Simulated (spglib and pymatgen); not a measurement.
**As$_{2}$O$_{3}$ structure problem**

Space group Fd-3m, origin choice 1 (No. 227); a = b = c = 11.147 Å, α = β = γ = 90.00°

| atom | site | symmetry | x | y | z |
|---|---|---|---|---|---|
| As | 32e | .3m | 0.3971 | 0.3971 | 0.3971 |
| O | 48f | 2.mm | 0.0000 | 0.0000 | 0.3263 |

### Question
Treat the ions as point charges As +3, O -2: what are the Madelung potentials and the lattice sum per formula unit?

### Answer
Ewald energy -169.40 eV per As2O3 (-16344 kJ/mol). Potentials: As (32e) -34.50 V, O (48f) 21.96 V (zero of potential: the cell average). This is the point-charge term alone, without repulsion, polarisation or covalency.

Coordinates from mp-2184 of the Materials Project (computed, not measured). Worked out with spglib and pymatgen to 0.01 Å.
